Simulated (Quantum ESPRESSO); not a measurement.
Worked example: self-consistent single point of ZnSiP2 (I-42d, 8 atoms in the cell) in Quantum ESPRESSO.

Method: PBE-D3(BJ) with three-body term, PSlibrary ultrasoft (PBE) pseudopotentials (plane waves; Quantum ESPRESSO).

```xyz
8
Lattice="2.7000 -2.7000 5.2200 2.7000 2.7000 5.2200 -2.7000 -2.7000 5.2200" Properties=species:S:1:pos:R:3 pbc="T T T"
Zn     0.0000     0.0000     0.0000
Zn    -2.7000     0.0000     2.6100
Si     0.0000     0.0000     5.2200
Si     0.0000     2.7000     2.6100
P     -1.3500     1.2474     6.5250
P      1.2474     1.3500     3.9150
P     -1.3500     1.4526     1.3050
P     -3.9474     1.3500    -1.3050
```

Reference input (self-consistent single point, DFT, PBE, plane waves, PSlibrary ultrasoft (PBE) pseudopotentials): ecutwfc = 50 Ry; ecutrho = 300 Ry; occupations = smearing; smearing = gaussian; degauss = 0.0036749 Ry; K_POINTS = automatic 4 4 4 0 0 0; conv_thr = 1e-10 Ry; mixing_beta = 0.5. This run's input differs from it in these lines:

```diff
@@ -19,2 +19,5 @@
     degauss = 0.0036749,
+    vdw_corr = 'grimme-d3',
+    dftd3_version = 4,
+    dftd3_threebody = .true.,
 /
```

Output (repeated stretches shortened):

```
     Self-consistent Calculation

     iteration #  1     ecut=    50.00 Ry     beta= 0.50

     Threshold (ethr) on eigenvalues was too large:
     Diagonalizing with lowered threshold

     total energy              =    -376.06452173 Ry
     estimated scf accuracy    <       0.22874039 Ry

     iteration #  2     ecut=    50.00 Ry     beta= 0.50

     total energy              =    -376.08621942 Ry
     estimated scf accuracy    <       0.03311979 Ry

     iteration #  3     ecut=    50.00 Ry     beta= 0.50

     total energy              =    -376.09083381 Ry
     estimated scf accuracy    <       0.00822849 Ry

   [... 7 blocks of this kind left out ...]

     iteration # 11     ecut=    50.00 Ry     beta= 0.50

     total energy              =    -376.09218468 Ry
     estimated scf accuracy    <          8.3E-10 Ry

     iteration # 12     ecut=    50.00 Ry     beta= 0.50
     End of self-consistent calculation

     the Fermi energy is     7.0834 ev

!    total energy              =    -376.09218468 Ry
     estimated scf accuracy    <          5.1E-11 Ry
     smearing contrib. (-TS)   =      -0.00000000 Ry
     internal energy E=F+TS    =    -376.09218468 Ry

     DFT-D3 Dispersion         =      -0.19218765 Ry

     convergence has been achieved in  12 iterations

     Forces acting on atoms (cartesian axes, Ry/au):

     atom    1 type  1   force =    -0.00000000    0.00000000    0.00000000
     atom    2 type  1   force =     0.00000000    0.00000000   -0.00000000
     atom    3 type  2   force =    -0.00000000    0.00000000    0.00000000
     atom    4 type  2   force =     0.00000000    0.00000000    0.00000000
     atom    5 type  3   force =     0.00000000    0.00581849    0.00000000
   [... lines left out ...]

     Total force =     0.011637     Total SCF correction =     0.000005

          total   stress  (Ry/bohr**3)                   (kbar)     P=      -16.89
  -0.00012171  -0.00000000   0.00000000          -17.90       -0.00        0.00
   0.00000000  -0.00012171  -0.00000000            0.00      -17.90       -0.00
   0.00000000   0.00000000  -0.00010107            0.00        0.00      -14.87

   JOB DONE.
```

The run converged in 12 iterations. Against the reference run the pressure goes from 1.14 to -1.69 GPa, the largest force moves little (0.146 to 0.150 eV/Å) and the gap on the mesh stays at 1.299 eV.

The starting cell has typed, rounded lattice constants, without a prior relaxation at this level.

Cost on one core of a shared machine: roughly 2 min.
